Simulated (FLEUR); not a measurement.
A short convergence ladder for Li₂O (I4mm, 3 atoms in the cell)

```
Li2O
1.0
    0.00000     2.29845     2.29845
    2.29845     0.00000     2.29845
    2.29845     2.29845     0.00000
Li O
2 1
Direct
  0.25000   0.25000   0.25000
  0.75000   0.75000   0.75000
  0.01088   0.01088   0.98912
```

Base method: LDA (Vosko-Wilk-Nusair), all-electron FLAPW (FLEUR), scalar-relativistic valence.

Base settings: Kmax = 4 1/bohr; GmaxXC = 20 1/bohr; xcFunctional = vwn; jspins = 1; l_soc = F; mode = hist; fermiSmearingEnergy = 0.00073499 Htr; mesh (inpgen div1-3) = 4 4 4; inpgen gamma flag = true; Gmax = 20 1/bohr.

**The width of Fermi-Dirac smearing**

The mesh stays at the base's, so the ladder's end is converged at best in this setting alone.

Only quantities that move along the ladder and can be compared are tabulated.

```tsv
fermiSmearingEnergy	free energy less the last step's (meV/atom)	gap on the mesh (eV)
0.0367493 Htr	-48.98	4.920
0.0183747 Htr	-0.91	4.830
0.00734986 Htr	0.00	4.825
0.00367493 Htr	0.00	4.825
```

Widest fermiSmearingEnergy that holds the free energy within 0.5 meV/atom of the last step, with all finer ones: 0.00734986 Htr; the step before is off by 0.91 meV/atom.

Widest fermiSmearingEnergy that holds the gap on the mesh within 0.02 eV of the last step, with all finer ones: 0.0183747 Htr; the step before is off by 0.095 eV.

On the base run: the starting cell has typed, rounded lattice constants, without a prior relaxation at this level. Its lattice was rescaled by up to half a per cent. One atom was moved a little off its site on purpose. Values depend on the basis (sphere radii, cutoffs, local orbitals), which need not be converged.
